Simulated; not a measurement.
Output of an unnamed-code run (abridged):

```
WARN the atoms were moved onto the symmetric positions of the space group found under crystal.symmetry.tolerance 1.0e-5 (fractional …
WARN dft: RAYON_NUM_THREADS=1 ignored (pool sized by the plan → 1); use --threads N
Pseudopotentials: kind: paw
Pseudopotential: Au, paw, valence charge 19
Pseudopotential: In, paw, valence charge 13
Pseudopotential: K, paw, valence charge 9
Crystal: 11 atoms, lattice volume = 263.469 Å³
Basis set: ecut = 420 eV, 5193 PW (Γ)
Bands: 98, of which v1, the nominal top of the filled ones, is band 82 counted from 1 (81 counted from 0)
Symmetry: 12 space group operations
Space group: P-6m2 (ITA 187), of the structure as read, at distance tolerance 6.4e-5 Å
k-points: 16 of 96 (time reversal used)
PAW frozen core: Au, regenerated for the run's functional, and the local potential with it
PAW frozen core: In, regenerated for the run's functional, and the local potential with it
PAW frozen core: K, regenerated for the run's functional, and the local potential with it
Initial density: superposition of atomic densities (neutral atoms: chi_scale 0, normalization atom), corrected by the library's trained network
Initial wavefunctions: pseudopotential atomic-orbital guess
Eigensolver: davidson
Functional: x = slater, c = lda
SCF iter   1: F=—  HF=-85702.018219 eV  |F-HF|=—  |Δ(HF+E_count)|=         —  Δρ=7.35e-3  dr2=8.32e-2  ethr=1.77e-3  ⟨swp⟩=7.1  Hψ=5981  notcnv=0  defer=16
all-band conjugate gradients solve this SCF's bands
preconditioner: auto → LDOS
SCF iter   2: F=—  HF=-85702.012196 eV  |F-HF|=—  |Δ(HF+E_count)|=   6.02e-3  S|Δr|=    0.00e0  Δρ=4.37e-3  dr2=4.09e-2  ethr=5.10e-5  ⟨swp⟩=2.0  Hψ=2883  notcnv=0  defer=33
SCF iter   3: F=—  HF=-85701.993228 eV  |F-HF|=—  |Δ(HF+E_count)|=   1.90e-2  S|Δr|=    0.00e0  Δρ=7.36e-4  dr2=1.22e-3  ethr=2.51e-5  ⟨swp⟩=2.0  Hψ=2452  notcnv=0  defer=33
SCF iter   4: F=—  HF=-85701.992967 eV  |F-HF|=—  |Δ(HF+E_count)|=   2.61e-4  S|Δr|=    0.00e0  Δρ=1.66e-4  dr2=1.03e-4  ethr=7.50e-7  ⟨swp⟩=2.0  Hψ=2453  notcnv=0  defer=33
SCF iter   5: F=—  HF=-85701.992928 eV  |F-HF|=—  |Δ(HF+E_count)|=   3.93e-5  S|Δr|=    0.00e0  Δρ=4.84e-5  dr2=7.77e-6  ethr=6.33e-8  ⟨swp⟩=2.0  Hψ=2608  notcnv=0  defer=33
SCF iter   6: F=—  HF=-85701.993268 eV  |F-HF|=—  |Δ(HF+E_count)|=   3.40e-4  S|Δr|=    0.00e0  Δρ=1.23e-5  dr2=4.32e-7  ethr=4.77e-9  ⟨swp⟩=2.1  Hψ=2419  notcnv=0  defer=33
SCF iter   7: F=-85701.993268 eV  HF=-85701.993268 eV  |F-HF|=1.02e-8  |Δ(HF+E_count)|=   6.69e-8  S|Δr|=    0.00e0  Δρ=2.98e-6  dr2=2.80e-8  ethr=6.13e-11  ⟨swp⟩=10.2  Hψ=7139  notcnv=0
SCF 1 converged in 7 iterations: F = -85701.993268 eV  dr2 = 2.80e-8
SCF converged after 7 iterations
Stability not checked (fill_not_monotonic)
Free energy (F): -85701.993268 eV
Harris-Foulkes:  -85701.993268 eV  (|F-HF|=1.02e-8)
Internal energy: -85701.988911 eV  (E = F + TS)
E sigma→0 (E₀):  -85701.992179 eV
Entropy (-TS):   -0.004357 eV (-0.396 meV/atom)
Fermi energy:    11.595135 eV
--- Per-component energies (eV) ---
  E_band       = -1607.921922
  E_kinetic    = 4128.818732
  E_local      = -18113.146507  (includes V_loc(G=0)·N_el)
  E_nonlocal   = 2551.478161
  E_hartree    = 7501.657270
  E_xc         = -2322.823692
  E_vxc        = -1872.119544  (∫ρ·V_xc dr)
  E_paw        = -62519.684724  (= ΣΔE_a)
  E_vpaw       = -3306.262188  (= ΣTr[D̂ρ^β])
  E_aug_tail   = 0.005400  (compensation charges beyond the density's cutoff)
  E_ewald      = -16932.349139
  E_core_change = 4.055589  (= ΣΔE_core)
  E_smearing   = -0.004357  (= −TS)
  E_closure    = 0.000000  (closes the sum)
  Σ components = -85701.993268   (vs F -85701.993268, Δ=0.00e0)
--- Forces (eV/Å), atoms counted from 1 ---
  atom   1  Au    -0.00000000     0.00000000     0.00000000
  atom   2  Au    -0.14915887     0.08611692    -0.00000000
  atom   3  Au     0.14915887     0.08611692    -0.00000000
  atom   4  Au     0.00000000    -0.17223383     0.00000000
  atom   5  In     0.10809219    -0.06240705     0.00000000
  atom   6  In    -0.10809219    -0.06240705    -0.00000000
  atom   7  In     0.00000000     0.12481411     0.00000000
  atom   8  In     0.05438037    -0.03139652     0.00000000
  atom   9  In    -0.05438037    -0.03139652    -0.00000000
  atom  10  In    -0.00000000     0.06279304    -0.00000000
  atom  11  K     -0.00000000     0.00000000     0.00000000
  max |Σ_I F_I| component: 1.78e-16 eV/Å
--- Stress (GPa, compression-positive) ---
       -5.356920       0.000000       0.000000
       -0.000000      -5.356920      -0.000000
        0.000000      -0.000000      -5.437657
  P = ⅓ Tr σ = -5.3838 GPa (-53.838 kbar)
  The stress holds the Pulay correction. Without it, at fixed plane waves, as pw.x and ABINIT print it: P = -5.4100 GPa
--- Band table (eV; the first three rows and the last of 16) ---
  k-point 0: bands = ["-94.6663", "-94.2852", "-94.2845", "-94.2845", "-45.9595", "-45.9595", "-45.9510", "-45.6399", "-45.6399", "-45.6301", "-45.5927", "-45.5904", "-45.5904", "-45.5416", "-45.5184", "-45.5184", "-18.7211", "-3.0005", "-2.9193", [...]
  k-point 1: bands = ["-94.6663", "-94.2852", "-94.2845", "-94.2845", "-45.9595", "-45.9595", "-45.9511", "-45.6399", "-45.6399", "-45.6301", "-45.5928", "-45.5904", "-45.5904", "-45.5416", "-45.5184", "-45.5184", "-18.7204", "-2.9905", "-2.9149", [...]
  k-point 2: bands = ["-94.6663", "-94.2852", "-94.2845", "-94.2845", "-45.9595", "-45.9595", "-45.9512", "-45.6398", "-45.6398", "-45.6302", "-45.5929", "-45.5904", "-45.5904", "-45.5416", "-45.5184", "-45.5184", "-18.7191", "-2.9758", "-2.9033", [...]
  k-point 15: bands = ["-94.6663", "-94.2852", "-94.2845", "-94.2845", "-45.9595", "-45.9595", "-45.9512", "-45.6398", "-45.6398", "-45.6302", "-45.5930", "-45.5905", "-45.5905", "-45.5416", "-45.5184", "-45.5184", "-18.7184", "-2.9392", "-2.9163", [...]
```

The structure:

```xyz
11
Lattice="8.2031 0.0000 0.0000 -4.1016 7.1041 0.0000 0.0000 0.0000 4.5210" Properties=species:S:1:pos:R:3 pbc="T T T"
Au     0.0000     4.7361     0.0000
Au     5.6734     1.4605     2.2605
Au     2.5297     1.4605     2.2605
Au     4.1016     4.1831     2.2605
In    -1.6974     5.7161     2.2605
In     1.6974     5.7161     2.2605
In     0.0000     2.7762     2.2605
In     2.4721     3.3088     0.0000
In     5.7310     3.3088     0.0000
In     4.1016     0.4865     0.0000
K      0.0000     0.0000     0.0000
```

Task: Write an input that gives this output.

Result: Other spellings and defaults could give the same log, and not every line can be read from it. The input that was run (DFT, LDA (PW92), plane waves, default PAW files made with PBE):

Input for the unnamed code:
```yaml
crystal:
  lattice:
    - [8.203146, 0.000000, 0.000000]
    - [-4.101573, 7.104132, 0.000000]
    - [0.000000, 0.000000, 4.521040]
  atoms:
    - { symbol: Au, position_ang: [-0.000004, 4.736090, 0.000000] }
    - { symbol: Au, position_ang: [5.673419, 1.460538, 2.260520] }
    - { symbol: Au, position_ang: [2.529727, 1.460538, 2.260520] }
    - { symbol: Au, position_ang: [4.101573, 4.183055, 2.260520] }
    - { symbol: In, position_ang: [-1.697354, 5.716056, 2.260520] }
    - { symbol: In, position_ang: [1.697354, 5.716056, 2.260520] }
    - { symbol: In, position_ang: [-0.000000, 2.776153, 2.260520] }
    - { symbol: In, position_ang: [2.472100, 3.308821, 0.000000] }
    - { symbol: In, position_ang: [5.731046, 3.308821, 0.000000] }
    - { symbol: In, position_ang: [4.101573, 0.486491, 0.000000] }
    - { symbol: K, position_ang: [0.000000, 0.000000, 0.000000] }
basis:
  ecutwfc: 420.0
kpoints:
  mp_grid: { grid: [4, 4, 6] }
hamiltonian:
  xc: lda
  pseudopotentials: { kind: paw }
scf:
  occupations: { method: methfessel_paxton, width: 0.136 }
output:
  forces: true
  eigenvalues: true
  stress: true
```

The starting cell comes from a database of published, mostly measured structures (it also holds non-ambient and calculated ones), without a prior relaxation at this level. Its lattice was rescaled by a random factor within 2.5 % of one. Spin-orbit coupling is off. With a pressure of about -5 GPa the cell is away from its equilibrium volume at this level. The unnamed code's pressure includes its estimate of the finite-basis (Pulay) stress.

The unnamed code is a first-principles code.
